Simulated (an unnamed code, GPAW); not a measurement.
# 2H-TaOSe bilayer, like faces together: work function by functional and basis

Aim: the work function of both faces of 2H-TaOSe bilayer, like faces together, and its spread over functionals and bases.

Method: unnamed-code plane waves; layer without images along its normal, relaxation of atoms and in-plane cell, with D3(BJ) dispersion, in the first sound run; inputs show where later runs differ, in GPAW 26.7.0 and the unnamed code.

### Step 1. The structure

The cell holds 6 atoms: 2 Se, 2 Ta and 2 O. Cell: a = 3.247 Å, b = 3.247 Å, c = 23.265 Å, α = 90.0°, β = 90.0°, γ = 120.0°. Regions: layer 1: 2H-TaOSe, 3 atoms (1 Se, 1 Ta and 1 O); layer 2: 2H-TaOSe, 3 atoms (1 Se, 1 Ta and 1 O). Vacuum lies along c.

### Step 2. Relaxation

Forces are removed first; all later runs use this geometry.

input.yaml reads:

```yaml
crystal:
  lattice:
    - [3.24706, 0.0, 0.0]
    - [-1.62353, 2.8120364476, 0.0]
    - [0.0, 0.0, 23.264572306]
  atoms:
    - { symbol: Se, position: [0.3333333333, 0.6666666667, 0.3008866833] }
    - { symbol: Ta, position: [0.0, 0.0, 0.3873689357], spin: 1.0 }
    - { symbol: O, position: [0.3333333333, 0.6666666667, 0.4376734727] }
    - { symbol: Se, position: [0.6666666667, 0.3333333333, 0.6991133167] }
    - { symbol: Ta, position: [0.3333333333, 0.6666666667, 0.6126310643], spin: 1.0 }
    - { symbol: O, position: [0.6666666667, 0.3333333333, 0.5623265273] }
  periodic: [true, true, false]
magnetization:
  spin_polarized: true
kpoints:
  mp_grid: { grid: [12, 12, 1] }
hamiltonian:
  xc: pbe
  dispersion: d3bj
scf:
  occupations: { method: fermi_dirac, width: 0.05 }
relax:
  f_tol: 0.01
  max_steps: 90
  cell: {}
```

On the command line:

```bash
$ dft run input.yaml --threads 4 --pin off --max-ram 8192MiB --backend cpu --events-out ev --progress --plain --runs-dir out
```

Numbers of over 12 decimals in the logs are rounded to 6 here.

Output:

```text
Warning: crystal.periodic: the lattice vector that does not repeat stood 0.000° off the slab's normal, 23.265 Å along it as the deck builds it. The run solves the slab on a vector along the normal, 42.329 Å long, with every atom where it was (on the deck's vector they left 14.00 Å outside them, and the widest stretch free of ions among them is 2.90 Å). A fractional position that the run reports is one of the run's ce [...]
crystal.periodic: the lattice vector that does not repeat stood 0.000° off the slab's normal, 23.265 Å along it as the deck builds it. The run solves the slab on a vector along the normal, 42.329 Å long, with every atom where it was (on the deck's vector they left 14.00 Å outside them, and the widest stretch free of ions among them is 2.90 Å). A fractional position that the run reports is one of the run's cell, which [...]
Engine: dft, x86_64-unknown-linux-gnu
Pseudopotentials: kind: paw
Pseudopotential: Se, paw, valence charge 16, recommended cutoff 420 eV (normal), Se.paw
Pseudopotential: Ta, paw, valence charge 13, recommended cutoff 420 eV (normal), Ta.paw
Pseudopotential: O, paw, valence charge 6, recommended cutoff 420 eV (normal), O.paw
Functional definition: PBE
  parameter kappa = 0.804
  parameter beta = 0.066725
  exchange = pbe_x(kappa = kappa, mu = beta*pi^2/3)
  correlation = pbe_c(beta = beta)
Crystal: 6 atoms, lattice volume = 386.501 Å³
Basis set: ecut = 420 eV, 7713 PW (Γ), exchange–correlation on 48×48×576 points (8 copies of the dense FFT grid, shifted against one another)
Bands: 44, of which v1, the nominal top of the filled ones, is band 35 counted from 1 (34 counted from 0)
Symmetry: 6 space group operations
Space group: P3m1 (ITA 156), of the structure as read, at distance tolerance 7.3e-5 Å
Magnetic group: BNS 156.49 (UNI 1279), of the structure as read, at distance tolerance 7.3e-5 Å
k-points: 19 of 144 (time reversal used)
Non-local potential: Se, projectors of the file, l = 0: 2, l = 1: 2, l = 2: 3, l = 3: 1
Non-local potential: Ta, projectors of the file, l = 0: 3, l = 1: 2, l = 2: 2, l = 3: 1
Non-local potential: O, projectors of the file, l = 0: 2, l = 1: 2, l = 2: 1
PAW form: soft (Blöchl's): semilocal exchange-correlation on the pseudo side does not see the compensation charge
PAW one-centre angular grid: Se, 590 points (default); XC on 64 Gauss nodes
PAW one-centre angular grid: Ta, 590 points (default); XC on 64 Gauss nodes
PAW one-centre angular grid: O, 110 points (default); XC on 64 Gauss nodes
Initial density: superposition of atomic densities (neutral atoms: chi_scale 0, normalization atom)
Starting moments: Σ|m| = 2 μB on 2 of 6 sites
Initial wavefunctions: pseudopotential atomic-orbital guess
Functional: x = pbe(κ = 0.804, μ = 0.219515), c = pbe(β = 0.066725)
SCF iter   1: F=—  HF=-31945.008176 eV  |F-HF|=—  |Δ(HF+E_count)|=         —  Δρ=2.86e-2 (↑2.86e-2 ↓2.62e-2)  dr2=1.60e1  dr2_m=5.98e-2  M=1.735 μB ∫|m|=1.754 μB  β_m=0.30  ethr=3.10e-3  ⟨swp⟩=13.8  Hψ=10020  notcnv=0
Mixer restart at iter 1: flushing history
preconditioner: auto → LDOS  [metal: Δε(μ)=0.061 eV  Ē_g=8.348 eV  σ=0.050 eV  W_gap=0.29  n_scr=26 (ndim 8)  ℏωp=10.3 eV  f_vac=0.690  D(μ)=3.49/eV (n_scr^D=16)]
spin=Collinear: LDOS preconditioning applied to the charge; magnetization (m = ρ↑ − ρ↓) channel mixes plain (no charge-response kernel on spin).
SCF iter   2: F=—  HF=-31942.808414 eV  |F-HF|=—  |Δ(HF+E_count)|=    2.20e0  Δρ=1.67e-2 (↑1.67e-2 ↓1.48e-2)  dr2=5.90e0  dr2_m=3.12e-2  M=1.691 μB ∫|m|=1.723 μB  β_m=0.50  ethr=3.10e-3  ⟨swp⟩=3.1  Hψ=3180  notcnv=0  defer=96
SCF iter   3: F=—  HF=-31941.751785 eV  |F-HF|=—  |Δ(HF+E_count)|=    1.06e0  Δρ=3.53e-3 (↑3.00e-3 ↓3.53e-3)  dr2=8.19e-2  dr2_m=5.79e-3  M=1.543 μB ∫|m|=1.594 μB  β_m=0.58  ethr=3.10e-3  ⟨swp⟩=3.9  Hψ=3500  notcnv=0  defer=96
SCF iter   4: F=—  HF=-31941.796364 eV  |F-HF|=—  |Δ(HF+E_count)|=         —  Δρ=1.65e-3 (↑1.65e-3 ↓1.46e-3)  dr2=2.79e-2  dr2_m=4.21e-3  M=1.488 μB ∫|m|=1.517 μB  β_m=0.58  ethr=1.17e-4  ⟨swp⟩=3.0  Hψ=3841  notcnv=0  defer=102
SCF iter   5: F=—  HF=-31941.799309 eV  |F-HF|=—  |Δ(HF+E_count)|=   2.94e-3  Δρ=7.21e-4 (↑7.21e-4 ↓7.19e-4)  dr2=2.00e-3  dr2_m=1.25e-3  M=1.488 μB ∫|m|=1.514 μB  β_m=0.72  ethr=3.99e-5  ⟨swp⟩=2.9  Hψ=2694  notcnv=0  defer=102
SCF iter   6: F=—  HF=-31941.800885 eV  |F-HF|=—  |Δ(HF+E_count)|=   1.58e-3  Δρ=3.46e-4 (↑3.46e-4 ↓2.72e-4)  dr2=3.76e-3  dr2_m=2.37e-4  M=1.489 μB ∫|m|=1.513 μB  β_m=0.72  ethr=2.85e-6  ⟨swp⟩=3.9  Hψ=3713  notcnv=0  defer=102
SCF iter   7: F=—  HF=-31941.800872 eV  |F-HF|=—  |Δ(HF+E_count)|=   1.35e-5  Δρ=1.12e-4 (↑9.83e-5 ↓1.12e-4)  dr2=4.75e-5  dr2_m=2.98e-5  M=1.491 μB ∫|m|=1.514 μB  β_m=0.83  ethr=2.85e-6  ⟨swp⟩=2.6  Hψ=2370  notcnv=0  defer=102
SCF iter   8: F=—  HF=-31941.800947 eV  |F-HF|=—  |Δ(HF+E_count)|=   7.47e-5  Δρ=3.23e-5 (↑3.23e-5 ↓2.88e-5)  dr2=2.05e-5  dr2_m=1.71e-6  M=1.493 μB ∫|m|=1.515 μB  β_m=0.74  ethr=6.79e-8  ⟨swp⟩=4.1  Hψ=4177  notcnv=0  defer=102
SCF iter   9: F=—  HF=-31941.800948 eV  |F-HF|=—  |Δ(HF+E_count)|=   1.14e-6  Δρ=1.11e-5 (↑1.11e-5 ↓9.64e-6)  dr2=2.94e-6  dr2_m=2.43e-7  M=1.493 μB ∫|m|=1.516 μB  β_m=0.73  ethr=2.93e-8  ⟨swp⟩=2.7  Hψ=3082  notcnv=0  defer=102
SCF iter  10: F=—  HF=-31941.800949 eV  |F-HF|=—  |Δ(HF+E_count)|=   8.93e-7  Δρ=5.19e-6 (↑5.19e-6 ↓4.81e-6)  dr2=5.61e-7  dr2_m=6.09e-8  M=1.493 μB ∫|m|=1.516 μB  β_m=0.75  ethr=4.20e-9  ⟨swp⟩=3.2  Hψ=2841  notcnv=0  defer=102
SCF iter  11: F=—  HF=-31941.800949 eV  |F-HF|=—  |Δ(HF+E_count)|=   3.56e-7  Δρ=2.44e-6 (↑2.44e-6 ↓1.89e-6)  dr2=3.45e-8  dr2_m=1.16e-8  M=1.494 μB ∫|m|=1.516 μB  β_m=0.74  ethr=8.01e-10  ⟨swp⟩=3.7  Hψ=3397  notcnv=0  defer=102
SCF iter  12: F=—  HF=-31941.800949 eV  |F-HF|=—  |Δ(HF+E_count)|=   5.60e-8  Δρ=8.34e-7 (↑6.94e-7 ↓8.34e-7)  dr2=2.33e-9  dr2_m=1.80e-9  M=1.494 μB ∫|m|=1.516 μB  β_m=0.78  ethr=4.93e-11  ⟨swp⟩=3.3  Hψ=3596  notcnv=0  defer=102
SCF iter  13: F=-31941.800949 eV  HF=-31941.800949 eV  |F-HF|=1.64e-9  |Δ(HF+E_count)|=   2.29e-8  Δρ=2.93e-7 (↑2.51e-7 ↓2.93e-7)  dr2=6.34e-10  dr2_m=2.06e-10  M=1.494 μB ∫|m|=1.516 μB  ethr=3.33e-12  ⟨swp⟩=1.9  Hψ=6187  notcnv=0
SCF 1 converged in 13 iterations: F = -31941.800949 eV  dr2 = 6.34e-10
  greatest PAW one-centre occupation: 1.000 electrons in one spin orbital (limit 2), on the Se atom at site 0 (counted from 0), in its partial waves of l = 2
[...]
relax step   6: F+E_penalty+E_count = -31943.03632564 eV  Δ(F+E_penalty+E_count) = -4.657e-3 eV  max|allowed force component| = 3.078e-2 eV/Å  Δτ_max = 0.0553 Å  P = -0.112 N/m  Ω = 374.796 Å³  energy of the carried Pulay correction = +5.176e-3 eV  fix = [c, alpha, beta]  reactions: c -0.000 N/m  (14 SCF iters, accepted)
[...]
relax step   7: F+E_penalty+E_count = -31943.03675634 eV  Δ(F+E_penalty+E_count) = -4.307e-4 eV  max|allowed force component| = 6.446e-3 eV/Å  Δτ_max = 0.0127 Å  P = -0.006 N/m  Ω = 374.593 Å³  energy of the carried Pulay correction = +5.267e-3 eV  fix = [c, alpha, beta]  reactions: c -0.000 N/m  (7 SCF iters, dr2 threshold 5.92e-8 eV, accepted)
[...]
relax step   8: F+E_penalty+E_count = -31943.03248765 eV  Δ(F+E_penalty+E_count) = +4.269e-3 eV  max|allowed force component| = 6.299e-3 eV/Å  Δτ_max = 0.0000 Å  P = -0.111 N/m  Ω = 374.593 Å³  fix = [c, alpha, beta]  reactions: c -0.000 N/m  stress off target by 1.11e-1 N/m on what of the cell is left free  SCF on the basis re-selected at this cell (its energy is not comparable with the rows above)  (8 SCF iters)
[...]
relax step   9: F+E_penalty+E_count = -31943.03261563 eV  Δ(F+E_penalty+E_count) = -1.280e-4 eV  max|allowed force component| = 1.381e-3 eV/Å  Δτ_max = 0.0061 Å  P = +0.005 N/m  Ω = 374.414 Å³  energy of the carried Pulay correction = +8.000e-5 eV  fix = [c, alpha, beta]  reactions: c +0.000 N/m  (7 SCF iters, dr2 threshold 8.34e-9 eV, accepted)
iter 1 solved again at ethr=7.08e-8 eV; its pass at ethr=3.10e-3 eV (dr2=4.96e-5 eV) is discarded
SCF iter   1: F=—  HF=-31943.032531 eV  |F-HF|=—  |Δ(HF+E_count)|=         —  Δρ=9.60e-7 (↑9.60e-7 ↓9.26e-7)  dr2=3.90e-9  dr2_m=1.14e-10  M=1.255 μB ∫|m|=1.271 μB  β_m=0.65  ethr=7.08e-8  ⟨swp⟩=6.9  Hψ=18772  notcnv=0
eigensolver tolerance schedule: the retry pair's looser diagonalisation over-reported the residual by 12698.85 of it (diagonalisation noise at 0.41 of the residual, at the tolerance the schedule requests for it); recorded, not acted on — ethr = c·dr2/N_el stays at c = 1.0e-1
preconditioner: auto → LDOS  [metal: Δε(μ)=0.021 eV  Ē_g=10.126 eV  σ=0.050 eV  W_gap=0.10  n_scr=24 (ndim 8)  ℏωp=11.2 eV  f_vac=0.723  D(μ)=3.72/eV (n_scr^D=18)]
spin=Collinear: LDOS preconditioning applied to the charge; magnetization (m = ρ↑ − ρ↓) channel mixes plain (no charge-response kernel on spin).
SCF iter   2: F=—  HF=-31943.032535 eV  |F-HF|=—  |Δ(HF+E_count)|=   3.77e-6  Δρ=4.63e-7 (↑4.17e-7 ↓4.63e-7)  dr2=4.60e-9  dr2_m=4.83e-11  M=1.255 μB ∫|m|=1.271 μB  β_m=0.39  ethr=5.58e-12  ⟨swp⟩=6.9  Hψ=6713  notcnv=0
SCF iter   3: F=—  HF=-31943.032535 eV  |F-HF|=—  |Δ(HF+E_count)|=  7.17e-10  Δρ=3.42e-7 (↑3.24e-7 ↓3.42e-7)  dr2=7.10e-10  dr2_m=3.37e-11  M=1.255 μB ∫|m|=1.271 μB  β_m=0.70  ethr=5.58e-12  ⟨swp⟩=2.6  Hψ=2267  notcnv=0
SCF iter   4: F=—  HF=-31943.032535 eV  |F-HF|=—  |Δ(HF+E_count)|=   8.03e-9  Δρ=1.29e-7 (↑1.29e-7 ↓1.12e-7)  dr2=1.63e-10  dr2_m=6.61e-12  M=1.255 μB ∫|m|=1.271 μB  β_m=0.68  ethr=1.01e-12  ⟨swp⟩=3.6  Hψ=3816  notcnv=0
SCF iter   5: F=—  HF=-31943.032535 eV  |F-HF|=—  |Δ(HF+E_count)|=   2.65e-9  Δρ=5.73e-8 (↑5.73e-8 ↓5.37e-8)  dr2=3.30e-11  dr2_m=2.66e-12  M=1.255 μB ∫|m|=1.271 μB  β_m=0.84  ethr=1.00e-12  ⟨swp⟩=1.8  Hψ=1888  notcnv=0
SCF iter   6: F=-31943.032535 eV  HF=-31943.032535 eV  |F-HF|=6.55e-11  |Δ(HF+E_count)|=  8.22e-10  Δρ=2.45e-8 (↑2.32e-8 ↓2.45e-8)  dr2=7.64e-12  dr2_m=7.59e-13  M=1.255 μB ∫|m|=1.271 μB  ethr=1.00e-12  ⟨swp⟩=8.8  Hψ=10173  notcnv=0
SCF 10 converged in 6 iterations: F = -31943.032535 eV  dr2 = 7.64e-12
relax step  10: F+E_penalty+E_count = -31943.03253488 eV  Δ(F+E_penalty+E_count) = +8.075e-5 eV  max|allowed force component| = 1.373e-3 eV/Å  Δτ_max = 0.0000 Å  P = +0.004 N/m  Ω = 374.414 Å³  fix = [c, alpha, beta]  reactions: c +0.000 N/m  stress off target by 3.98e-3 N/m on what of the cell is left free  SCF on the basis re-selected at this cell (its energy is not comparable with the rows above)  (6 SCF iters)
basis re-selected at this cell: Δ(F+E_penalty+E_count) = +8.075e-5 eV, ΔP = -0.001 N/m vs the last step (what re-selecting the basis moved, of the pressure what is left beyond the Pulay correction that the steps carried, after the strain that the cell walked since its last selection, with what the two solves' SCF thresholds leave and, on support functions, any second-order correction that the steps lacked; it is no m [...]
an SCF from antiferromagnetic starting moments (0.00, -1.00, 0.00, 0.00, 1.00, 0.00 Bohr magnetons, atom by atom) was not made, so that it is not known whether that order lies lower: the deck asks for what bars it, or types moments that do (magnetization.spin_polarized, in the input reference, names some of the keys), or the run goes by scf.lower_state_search: light, the default, which as a rule tries one only behind [...]
SCF converged after 6 iterations
Magnetization: 1.2545 μB (35.6273 up, 34.3727 down)
Absolute magnetization: 1.2705 μB (∫|ρ↑−ρ↓|, with the PAW one-centre terms)
Spin contamination: 0.0048 ħ² per cell (⟨S²⟩ above its minimum at these occupations)
Per-site moments (μB) at R_I (Å): [(0.016186, 1.066194), (0.186583, 0.871100), (0.069632, 0.871100), (0.015657, 1.067540), (0.192021, 0.868582), (0.074995, 0.868582)]
Free energy (F): -31943.032535 eV
Harris-Foulkes:  -31943.032535 eV  (|F-HF|=6.55e-11)
Internal energy: -31943.002009 eV  (E = F + TS)
E sigma→0 (E₀):  -31943.017272 eV
Entropy (-TS):   -0.030526 eV (-5.088 meV/atom)
Fermi energy:    -4.994102 eV
--- Per-component energies (eV) ---
  E_band       = -2224.605537
  E_kinetic    = 1320.764798
  E_local      = -357946.845524  (includes V_loc(G=0)·N_el)
  E_nonlocal   = -1067.433529
  E_hartree    = 178060.799333
  E_xc         = -794.194281
  E_vxc        = -794.405392  (∫ρ·V_xc dr)
  E_paw        = -20931.065291  (= ΣΔE_a)
  E_vpaw       = 141.711021  (= ΣTr[D̂ρ^β])
  E_aug_tail   = 0.004180  (compensation charges beyond the density's cutoff)
  E_ewald      = 169416.672498
  E_disp       = -1.704194  (pairwise vdW)
  E_smearing   = -0.030526  (= −TS)
  E_closure    = 0.000000  (closes the sum)
  Σ components = -31943.032535   (vs F -31943.032535, Δ=0.00e0)
--- Forces (eV/Å), atoms counted from 1 ---
  atom   1  Se     0.00000000    -0.00000000    -0.00068561
  atom   2  Ta     0.00000000    -0.00000000     0.00068465
  atom   3  O      0.00000000    -0.00000000    -0.00026957
  atom   4  Se     0.00000000    -0.00000000     0.00007340
  atom   5  Ta     0.00000000    -0.00000000     0.00137349
  atom   6  O      0.00000000    -0.00000000    -0.00117555
  max |Σ_I F_I| component: 8.05e-7 eV/Å
--- 2D stress c σ (N/m, compression-positive) ---
        0.003978       0.000000       0.000000
        0.000000       0.003978       0.000000
        0.000000       0.000000       0.000000
  P = ½ c Tr σ = 0.0040 N/m
--- Relaxed structure (8 steps of the walk, 7 accepted, 2 SCFs on fresh bases) ---
  F+E_penalty+E_count = -31943.03253488 eV   max|allowed force component| = 1.373e-3 eV/Å   (the final SCF, on the basis selected at the relaxed cell)
  cell:  # Å, volume = 374.4137 Å³
    - [3.195882, -1.8939544384251747e-18, 0]
    - [-1.597941, 2.767715, 0]
    - [0, 0, 42.329145]
  atoms:
    - { symbol: Se, position: [0.333333, 0.666667, 0.179669] }
    - { symbol: Ta, position: [4.5189065444229734e-17, 6.78469626158023e-17, 0.222429] }
    - { symbol: O, position: [0.333333, 0.666667, 0.246694] }
    - { symbol: Se, position: [0.666667, 0.333333, 0.369917] }
    - { symbol: Ta, position: [0.333333, 0.666667, 0.327046] }
    - { symbol: O, position: [0.666667, 0.333333, 0.303079] }
```

Run time: 89 s. Hardware: 4 threads of Intel Xeon 6975P-C (Granite Rapids), shared host; peak memory 1.1 GiB; 5.8 min of CPU time.

Relaxation path:

```tsv
step	energy less that of the first step (eV)	largest force component (eV/Å)	volume (Å³)
1	0.0000	2.7959	386.50
2	-1.0884	1.1181	380.21
3	-1.1950	0.0861	370.82
4	-1.2307	0.2049	374.21
5	-1.2236	0.2028	373.61
6	-1.2354	0.0308	374.80
7	-1.2358	0.0064	374.59
8*	-1.2315	0.0063	374.59
9	-1.2317	0.0014	374.41
10*	-1.2316	0.0014	374.41
```

Relaxation steps marked * repeat the geometry before them on a plane-wave basis chosen anew for their cell, so energy and pressure can jump there. Relaxation step 5 was tried and not accepted.

The run keeps the 6 symmetry operations that it works with, so distortions that break them were not tested.

```tsv
cell as run	before	after	change
a (Å)	3.247	3.196	-1.6 %
b (Å)	3.247	3.196	-1.6 %
```

The atoms that moved most (Å, along periodic axes as changes of fractional coordinates times the final cell, across vacuum about the mean position):

```tsv
atom	dx	dy	dz	length
Se4	0.000	0.000	-0.606	0.606
Se1	0.000	0.000	0.605	0.605
Ta5	0.000	0.000	-0.409	0.409
Ta2	0.000	0.000	0.403	0.403
O3	0.000	0.000	0.260	0.260
O6	0.000	0.000	-0.253	0.253
```

Final coordinates:

```xyz
6
Lattice="3.1959 0.0000 0.0000 -1.5979 2.7677 0.0000 0.0000 0.0000 42.3291" Properties=species:S:1:pos:R:3
Se    0.0000    1.8451    7.6052
Ta    0.0000    0.0000    9.4152
O     0.0000    1.8451   10.4424
Se    1.5979    0.9226   15.6583
Ta    0.0000    1.8451   13.8436
O     1.5979    0.9226   12.8291
```

This step gave:

| Property | Result |
| --- | --- |
| free energy | -31943.0325 eV |
| smearing term TS | 0.03053 eV |
| magnetization | 1.255 μB |
| absolute magnetization | 1.271 μB |
| site moments | 0.01619, 0.1866, 0.06963, 0.01566, 0.1920, 0.07499 μB |
| symmetry operations | 6 |

Site moment by atom:

```tsv
atom	site moment (μB)
Se1	0.016
Ta2	0.187
O3	0.070
Se4	0.016
Ta5	0.192
O6	0.075
```

The relaxation lowered the energy of the cell by 1.23 eV.

(Part 1 of 3 ends here.)

[Logs are printed without paths, hosts, clocks, repeated set-up lines and the standing remarks that a program may print on its own settings, such as how far it seeks lower states.]

[Hosts, paths, dates, database ids (printed as entryN), source tags and the programs' standing remarks are cut or masked in the printed files.]
